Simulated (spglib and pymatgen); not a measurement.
# CsCu2F6 in I4₁/amd

```cif
data_Cs4Cu8F24
_chemical_formula_sum 'Cs4 Cu8 F24'
_space_group_name_H-M_alt 'I41/amd :1'
_space_group_IT_number 141
_space_group_name_Hall 'I 4bw 2bw -1bw'
_cell_length_a 7.27298
_cell_length_b 7.27298
_cell_length_c 10.01539
_cell_angle_alpha 90.000
_cell_angle_beta 90.000
_cell_angle_gamma 90.000
loop_
_atom_site_label
_atom_site_type_symbol
_atom_site_symmetry_multiplicity
_atom_site_Wyckoff_symbol
_atom_site_fract_x
_atom_site_fract_y
_atom_site_fract_z
_atom_site_occupancy
Cs1 Cs 4 a 0.00000 0.00000 0.00000 1
Cu1 Cu 8 d 0.25000 0.00000 0.37500 1
F1 F 16 g 0.31001 0.31001 0.00000 1
F2 F 8 e 0.00000 0.00000 0.30335 1
```

Task: Do the factor-group analysis of the Γ-point phonons.

Result: Point group 4/mmm, 18 atoms in the primitive cell, 54 modes. Γ = 2A1g + 2A2g + 4B1g + B2g + 6Eg + 2A1u + 6A2u + 3B1u + 4B2u + 9Eu. Acoustic: A2u + Eu. IR active: 5A2u + 8Eu. Raman active: 2A1g + 4B1g + B2g + 6Eg. Silent: 2A2g + 2A1u + 3B1u + 4B2u. (Labels as in phonopy's character tables, standard setting.)

Coordinates from mp-14581 of the Materials Project (computed, not measured). Worked out with spglib and pymatgen to 0.01 Å.
